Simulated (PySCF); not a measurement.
Gas-phase reaction: 2 B₂O + 2 HBO₂ ⇌ H₂ + 6 BO

Method: PySCF energies plus ideal-gas RRHO corrections (1 bar). The comparison is the NASA 1993 polynomial table, which mixes measured and estimated data. After a fit of one offset per element over all species, the range-separated, M06-2X, PBE0/def2-QZVP and CCSD(T)/def2-TZVPP enthalpies, where run, lie to one side of the table for B₂O (+77 kJ/mol), BO (+18 kJ/mol): a fault of the table's entry, another state or a shared error of the levels is possible; this was not checked at source. † marks an energy on the PBE0/def2-TZVP geometry and frequencies. CCSD(T) freezes the core. Open shells (unrestricted): BO (multiplicity 2); the rest are closed-shell singlets. For this reaction the table lies outside the span of B3LYP, CCSD(T), M06-2X, MP2, PBE0, r2SCAN, ωB97M-V, ωB97X-V in their largest bases here; which side is off was not settled. CCSD(T) isn't extrapolated to the basis-set limit. Strong static correlation: B₂O. The table's entry may be an old estimate for B₂O, HBO₂, BO (not checked at source).

CCSD(T)/def2-SVP† gives ΔH°(298 K) = 727.5 kJ.

Problem. What does ωB97X-V/def2-TZVP† give, and where does the table lie?

Solution. ωB97X-V/def2-TZVP†: 873.5 kJ. Table: 928.8 kJ.
